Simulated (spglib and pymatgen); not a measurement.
Sm2MnCoO6 in P2₁/c

Space group P2₁/c (No. 14); a = 5.3880 Å, b = 5.6473 Å, c = 9.3970 Å, α = 90.00°, β = 124.90°, γ = 90.00°

```json
[
 {"atom": "Sm", "site": "4e", "symmetry": "1", "x": "0.2669", "y": "0.0652", "z": "0.2505"},
 {"atom": "Mn", "site": "2c", "symmetry": "-1", "x": "0.0000", "y": "0.0000", "z": "0.5000"},
 {"atom": "Co", "site": "2b", "symmetry": "-1", "x": "0.5000", "y": "0.5000", "z": "0.5000"},
 {"atom": "O", "site": "4e", "symmetry": "1", "x": "0.1474", "y": "0.4728", "z": "0.2431"},
 {"atom": "O", "site": "4e", "symmetry": "1", "x": "0.2406", "y": "0.7888", "z": "0.0509"},
 {"atom": "O", "site": "4e", "symmetry": "1", "x": "0.3400", "y": "0.3064", "z": "0.0480"}
]
```

### Question
Decompose the zone-centre vibrations into irreducible representations and say which are IR or Raman active.

### Answer
Point group 2/m, 20 atoms in the primitive cell, 60 modes. Γ = 12Ag + 12Bg + 18Au + 18Bu. Acoustic: Au + 2Bu. IR active: 17Au + 16Bu. Raman active: 12Ag + 12Bg. Silent: none. (Labels as in phonopy's character tables, standard setting.)

Coordinates from mp-1188690 of the Materials Project (computed, not measured). (spglib and pymatgen; tolerance 0.01 Å.)
